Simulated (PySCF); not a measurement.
Si(CCH)2(H)(OH) (C4H4OSi), SMILES C#C[SiH](O)C#C. Heavy atoms are numbered as in [SiH:1]([OH:2])([C:3]#[CH:4])[C:5]#[CH:6]. Hydrogens are named by the atom that carries them.

Geometry: TPSSh-D3(BJ)/def2-SVP. This is a generated structure with no PubChem entry under its InChIKey; it may be hypothetical. One conformer was computed; it need not be the lowest.

Level of theory: PBE0/pcSseg-1 (PySCF).

GIAO shieldings, no solvent; atoms alike by connectivity are averaged. δ = σ(ref) − σ: ²⁹Si against TMS (σ = 352.7 ppm); ¹⁷O against H2O (σ = 334.2 ppm); ¹³C against TMS (σ = 186.3 ppm); ¹H against TMS (σ = 31.56 ppm), references at their B3LYP-D3(BJ)/def2-TZVP geometries, non-relativistic.

Computed chemical shifts:
| nucleus | atoms | count | δ (ppm) |
|---|---|---|---|
| ²⁹Si | Si1 (SiH) | 1 | -60.8 |
| ¹⁷O | O2 (OH) | 1 | 44.4 |
| ¹³C | C4 (CH) | 2 | 104.5 |
| ¹³C | C3 | 2 | 89.7 |
| ¹H | H on Si1 | 1 | 4.93 |
| ¹H | H on C4 | 2 | 2.67 |
| ¹H | H on O2 | 1 | 1.79 |
